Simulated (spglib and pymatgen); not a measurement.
Simulated powder pattern, Cu Kα, λ = 1.54184 Å (kinematic, ideal powder, no thermal factors, no anomalous dispersion; the 14 strongest lines at most, above 1 %, up to 2θ = 90°):

```json
[
 {"2θ (°)": "27.66", "I/Imax (%)": "62"},
 {"2θ (°)": "31.02", "I/Imax (%)": "75"},
 {"2θ (°)": "33.07", "I/Imax (%)": "67"},
 {"2θ (°)": "33.99", "I/Imax (%)": "25"},
 {"2θ (°)": "35.92", "I/Imax (%)": "100"},
 {"2θ (°)": "38.65", "I/Imax (%)": "81"},
 {"2θ (°)": "44.45", "I/Imax (%)": "69"},
 {"2θ (°)": "53.15", "I/Imax (%)": "20"},
 {"2θ (°)": "57.05", "I/Imax (%)": "37"},
 {"2θ (°)": "57.11", "I/Imax (%)": "22"},
 {"2θ (°)": "58.42", "I/Imax (%)": "48"},
 {"2θ (°)": "64.67", "I/Imax (%)": "22"},
 {"2θ (°)": "75.05", "I/Imax (%)": "32"},
 {"2θ (°)": "77.95", "I/Imax (%)": "19"}
]
```

Problem. To which candidate does the pattern belong?
A) TiGeSb, P4/nmm, origin choice 1 (No. 129), a = b = 3.6999 Å, c = 8.2551 Å, α = β = γ = 90.00°
B) Ce(GeAu)2, I4/mmm (No. 139), a = b = 4.4477 Å, c = 10.3956 Å, α = β = γ = 90.00°
C) CeTiGe, P4/nmm, origin choice 1 (No. 129), a = b = 4.0624 Å, c = 7.8451 Å, α = β = γ = 90.00°
D) CeTiGe, I4/mmm (No. 139), a = b = 4.0767 Å, c = 15.8240 Å, α = β = γ = 90.00°

Solution. D, CeTiGe, I4/mmm (No. 139), a = b = 4.0767 Å, c = 15.8240 Å, α = β = γ = 90.00°

Other candidates: TiGeSb, DFT-relaxed, Materials Project mp-1076973; CeTiGe, DFT-relaxed, Materials Project mp-19860; Ce(GeAu)2, DFT-relaxed, Materials Project mp-1068908.

Coordinates from mp-1077736 of the Materials Project (computed, not measured). Analysis: spglib and pymatgen, 0.01 Å.
